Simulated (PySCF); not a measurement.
Constitutional and geometric isomers with formula C2H2O2. Isolated molecules, 0 K electronic values unless said otherwise. One relaxed conformer stands for each flexible species; it need not be the lowest. Strings in code marks are SMILES.

Calculation: B3LYP-D3(BJ)/def2-TZVP (PySCF). B3LYP has the VWN-RPA correlation part, as in Gaussian. Delta-SCF ions had no search for a lower state. Excitations are Tamm–Dancoff values on a coarser integration grid. The basis has no diffuse functions, so Rydberg states are missing or too high.

```tsv
species	S1 excitation (TDA) (eV)	HOMO (eV)	S1 oscillator strength	vertical ionisation energy (Delta-SCF) (eV)
`C(=CO)=O`	3.04	-6.53	0.000	9.32
`O=CC=O` (O–C–C–O torsion 180°)	2.61	-7.65	0.000	10.40
`C1(=O)OC1`	5.84	-8.10	0.002	10.99
```
